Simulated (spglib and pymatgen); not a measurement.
Total pair distribution g(r) of the ideal crystal, all pairs weighted alike, broadened by a Gaussian of σ = 0.08 Å:

| r (Å) | g(r) |
|---|---|
| 2.3 | 0.00 |
| 2.4 | 0.06 |
| 2.5 | 0.40 |
| 2.6 | 0.51 |
| 2.7 | 0.16 |
| 2.8 | 0.48 |
| 2.9 | 2.58 |
| 3.0 | 4.95 |
| 3.1 | 3.93 |
| 3.2 | 0.99 |
| 3.3 | 0.40 |
| 3.4 | 1.88 |
| 3.5 | 2.22 |
| 3.6 | 0.76 |
| 3.7 | 0.35 |
| 3.8 | 0.71 |
| 3.9 | 0.93 |
| 4.0 | 0.41 |
| 4.1 | 0.94 |
| 4.2 | 1.69 |
| 4.3 | 0.90 |
| 4.4 | 0.13 |
| 4.5 | 0.03 |
| 4.6 | 0.30 |
| 4.7 | 0.67 |
| 4.8 | 0.37 |
| 4.9 | 0.28 |
| 5.0 | 0.51 |
| 5.1 | 1.43 |
| 5.2 | 1.67 |
| 5.3 | 0.55 |
| 5.4 | 0.32 |
| 5.5 | 1.26 |
| 5.6 | 2.83 |
| 5.7 | 2.79 |
| 5.8 | 1.43 |
| 5.9 | 1.11 |
| 6.0 | 0.74 |

### Question
Which structure gives this pair distribution?
A) LaYMg6, Amm2 (No. 38), a = 5.2357 Å, b = 7.0242 Å, c = 11.4027 Å, α = β = γ = 90.00°
B) Y4Ga21Ni10, C2/m (No. 12), a = 20.8715 Å, b = 4.0791 Å, c = 15.5069 Å, α = γ = 90.00°, β = 123.76°
C) Y2MgGa2, P4/mbm (No. 127), a = b = 7.4141 Å, c = 4.2360 Å, α = β = γ = 90.00°
D) PrYMg4, F-43m (No. 216), a = b = c = 8.6260 Å, α = β = γ = 90.00°

### Answer
C, Y2MgGa2, P4/mbm (No. 127), a = b = 7.4141 Å, c = 4.2360 Å, α = β = γ = 90.00°

Other candidates: PrYMg4, DFT-relaxed, Materials Project mp-1219717; LaYMg6, DFT-relaxed, Materials Project mp-1022924; Y4Ga21Ni10, DFT-relaxed, Materials Project mp-1201076.

The structure is the DFT-relaxed one (GGA, GGA+U or r2SCAN) of Materials Project entry mp-1205744. Worked out with spglib and pymatgen to 0.01 Å.
